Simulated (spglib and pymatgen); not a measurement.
NaTmO2: one structure

```cif
data_Na8O16Tm8
_chemical_formula_sum 'Na8 Tm8 O16'
_space_group_name_H-M_alt 'C2/c'
_space_group_IT_number 15
_space_group_name_Hall '-C 2yc'
_cell_length_a 6.52534
_cell_length_b 12.94470
_cell_length_c 5.80094
_cell_angle_alpha 90.000
_cell_angle_beta 122.899
_cell_angle_gamma 90.000
loop_
_space_group_symop_operation_xyz
  'x, y, z'
  '-x, -y, -z'
  '-x, y, -z+1/2'
  'x, -y, z+1/2'
  'x+1/2, y+1/2, z'
  '-x+1/2, -y+1/2, -z'
  '-x+1/2, y+1/2, -z+1/2'
  'x+1/2, -y+1/2, z+1/2'
loop_
_atom_site_label
_atom_site_type_symbol
_atom_site_symmetry_multiplicity
_atom_site_Wyckoff_symbol
_atom_site_fract_x
_atom_site_fract_y
_atom_site_fract_z
_atom_site_occupancy
Na1 Na 4 e 0.00000 0.44446 0.25000 1
Na2 Na 4 e 0.00000 0.68011 0.25000 1
Tm1 Tm 4 e 0.00000 0.19340 0.25000 1
Tm2 Tm 4 e 0.00000 0.06722 0.75000 1
O1 O 8 f 0.20548 0.06354 0.20818 1
O2 O 8 f 0.27024 0.31189 0.28986 1
```

**Question.** Compute the powder pattern for neutron radiation (λ = 1.5401 Å).

**Answer.** Simulated powder pattern, neutron, λ = 1.5401 Å (kinematic, ideal powder, no thermal factors, coherent scattering alone; the 30 strongest lines at most, above 1 %, up to 2θ = 90°):

```json
[
 {"2θ (°)": "17.56", "I/Imax (%)": "13", "hkl": "(110)"},
 {"2θ (°)": "17.88", "I/Imax (%)": "2.2", "hkl": "(-1 1 1)"},
 {"2θ (°)": "26.48", "I/Imax (%)": "4.5", "hkl": "(-1 3 1)"},
 {"2θ (°)": "36.87", "I/Imax (%)": "50", "hkl": "(002)"},
 {"2θ (°)": "39.17", "I/Imax (%)": "100", "hkl": "(-2 4 1)"},
 {"2θ (°)": "47.50", "I/Imax (%)": "5.9", "hkl": "(-3 3 1)"},
 {"2θ (°)": "48.94", "I/Imax (%)": "7.2", "hkl": "(112)"},
 {"2θ (°)": "52.14", "I/Imax (%)": "4.4", "hkl": "(170)"},
 {"2θ (°)": "53.72", "I/Imax (%)": "6.0", "hkl": "(-1 3 3)"},
 {"2θ (°)": "54.40", "I/Imax (%)": "46", "hkl": "(241)"},
 {"2θ (°)": "55.36", "I/Imax (%)": "52", "hkl": "(-2 4 3)"},
 {"2θ (°)": "55.78", "I/Imax (%)": "1.9", "hkl": "(-3 5 1)"},
 {"2θ (°)": "56.35", "I/Imax (%)": "25", "hkl": "(-4 0 2)"},
 {"2θ (°)": "56.84", "I/Imax (%)": "26", "hkl": "(080)"},
 {"2θ (°)": "61.41", "I/Imax (%)": "2.2", "hkl": "(-1 5 3)"},
 {"2θ (°)": "65.37", "I/Imax (%)": "1.7", "hkl": "(-3 1 4)"},
 {"2θ (°)": "67.30", "I/Imax (%)": "7.3", "hkl": "(331)"},
 {"2θ (°)": "68.42", "I/Imax (%)": "14", "hkl": "(400)"},
 {"2θ (°)": "69.69", "I/Imax (%)": "34", "hkl": "(082)"},
 {"2θ (°)": "70.10", "I/Imax (%)": "19", "hkl": "(-4 0 4)"},
 {"2θ (°)": "71.51", "I/Imax (%)": "7.1", "hkl": "(172)"},
 {"2θ (°)": "73.26", "I/Imax (%)": "3.1", "hkl": "(-5 1 2)"},
 {"2θ (°)": "74.18", "I/Imax (%)": "3.6", "hkl": "(351)"},
 {"2θ (°)": "78.46", "I/Imax (%)": "9.9", "hkl": "(004)"},
 {"2θ (°)": "79.12", "I/Imax (%)": "2.0", "hkl": "(153)"},
 {"2θ (°)": "84.12", "I/Imax (%)": "1.9", "hkl": "(-1 11 1)"},
 {"2θ (°)": "84.19", "I/Imax (%)": "29", "hkl": "(-4 8 2)"},
 {"2θ (°)": "85.58", "I/Imax (%)": "2.9", "hkl": "(-3 7 4)"},
 {"2θ (°)": "89.34", "I/Imax (%)": "1.7", "hkl": "(441)"},
 {"2θ (°)": "89.70", "I/Imax (%)": "4.6", "hkl": "(510)"}
]
```

Structure: Materials Project mp-754796, relaxed with DFT. (spglib and pymatgen; tolerance 0.01 Å.)
